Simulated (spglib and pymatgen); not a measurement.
Space group Pnma (No. 62); a = 5.3863 Å, b = 5.3476 Å, c = 16.7581 Å, α = 90.00°, β = 90.00°, γ = 90.00°

```csv
atom,site,symmetry,x,y,z
Tb,4c,.m.,0.0164,0.7500,0.1381
Tb,4c,.m.,0.0147,0.2500,0.3531
P,8d,1,0.2969,0.0400,0.0028
S,4c,.m.,0.0150,0.7500,0.3111
S,4c,.m.,0.0110,0.2500,0.1839
```

Q: Expand the sites to the full conventional cell.

A: 24 atoms, in fractional coordinates:

```tsv
atom	x	y	z
Tb	0.0164	0.7500	0.1381
Tb	0.4836	0.2500	0.6381
Tb	0.5164	0.7500	0.3619
Tb	0.9836	0.2500	0.8619
Tb	0.0147	0.2500	0.3531
Tb	0.4853	0.7500	0.8531
Tb	0.5147	0.2500	0.1469
Tb	0.9853	0.7500	0.6469
P	0.2031	0.5400	0.5028
P	0.2031	0.9600	0.5028
P	0.2969	0.0400	0.0028
P	0.2969	0.4600	0.0028
P	0.7031	0.5400	0.9972
P	0.7031	0.9600	0.9972
P	0.7969	0.0400	0.4972
P	0.7969	0.4600	0.4972
S	0.0150	0.7500	0.3111
S	0.4850	0.2500	0.8111
S	0.5150	0.7500	0.1889
S	0.9850	0.2500	0.6889
S	0.0110	0.2500	0.1839
S	0.4890	0.7500	0.6839
S	0.5110	0.2500	0.3161
S	0.9890	0.7500	0.8161
```

The structure is the DFT-relaxed one (GGA, GGA+U or r2SCAN) of Materials Project entry mp-1190952. Analysis: spglib and pymatgen, 0.01 Å.
